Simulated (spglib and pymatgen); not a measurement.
This cell was written in a non-standard basis with a shifted origin.

```xyz
37
Lattice="10.6052 -5.3728 0.0772 -4.3576 -11.6572 16.7642 -10.0892 -26.0663 30.7444" Properties=species:S:1:pos:R:3 pbc="T T T"
Ce    -1.8573   -36.5878    40.1301
Ce     2.5458   -15.7407    17.3508
Ce    -3.7700   -20.7813    25.4500
Ce    -6.1467   -26.1744    31.9537
Se    -5.5492   -40.7908    46.1066
Se   -10.2934   -37.9726    45.6622
Se    -9.5334   -32.2468    39.6274
Se    -8.6630   -29.5326    36.5150
Se    -2.3730   -24.5818    28.5173
Se    -0.3833   -14.7089    17.7764
Se    -8.1776   -27.0037    33.7757
Se    -1.7391   -19.9520    23.6280
Se    -1.2537   -17.4231    20.8888
Se    -3.2728   -27.1783    31.5278
Se    -3.4514   -32.9523    37.3233
Se    -3.8515   -37.6040    42.1188
Se    -6.6440   -19.7773    25.8759
Se    -7.0697   -35.1069    41.2386
Se    -7.5437   -22.3738    28.8865
Se    -0.6267   -29.8657    32.8784
Se    -3.5043   -29.9231    34.3552
Se   -12.9362   -37.9151    46.9095
Se     1.3152   -22.4627    24.6025
Se    -9.7125   -35.0494    42.4860
Se    -6.4124   -17.0325    23.0485
Se     4.1399   -19.3761    20.1576
Yb   -12.4955   -34.0760    42.8972
Yb     1.4747   -18.4718    20.5789
Yb    -4.9584   -23.4778    28.7019
Yb     1.1970   -28.7163    30.8423
Yb    -0.7863   -33.8567    36.9020
Yb    -4.7764   -12.9041    18.1604
Yb    -6.3047   -28.9814    34.8063
Yb    -3.6121   -17.9742    22.5974
Yb    -0.5085   -23.6121    26.6386
Yb    -7.5104   -38.9460    45.2510
Yb    -5.1403   -34.0516    39.2433
```

Determine the space group and list the independent atoms.

Monoclinic, point group 2/m, Pearson symbol mS74; the primitive cell holds 37 atoms. Sites, in one of the equivalent choices of origin:

Space group C2/m (No. 12); a = 41.5507 Å, b = 4.1486 Å, c = 11.8888 Å, α = γ = 90.00°, β = 94.11°

```csv
atom,site,symmetry,x,y,z
Yb,4i,m,0.3421,0.0000,0.1917
Yb,4i,m,0.2349,0.5000,0.1456
Yb,4i,m,0.0376,0.5000,0.2292
Yb,4i,m,0.0680,0.0000,0.8549
Yb,4i,m,0.1984,0.0000,0.4382
Yb,2c,2/m,0.5000,0.5000,0.5000
Ce,4i,m,0.1299,0.5000,0.1445
Ce,4i,m,0.1058,0.0000,0.5114
Se,4i,m,0.4484,0.0000,0.5217
Se,4i,m,0.3556,0.0000,0.5931
Se,4i,m,0.3655,0.5000,0.0364
Se,4i,m,0.4073,0.0000,0.3116
Se,4i,m,0.1654,0.0000,0.6462
Se,4i,m,0.0649,0.5000,0.0183
Se,4i,m,0.0066,0.0000,0.7375
Se,4i,m,0.2794,0.0000,0.0921
Se,4i,m,0.1831,0.0000,0.1887
Se,4i,m,0.2544,0.0000,0.6073
Se,4i,m,0.0913,0.0000,0.2542
```

The structure is the DFT-relaxed one (GGA, GGA+U or r2SCAN) of Materials Project entry mp-641804. (spglib and pymatgen; tolerance 0.01 Å.)
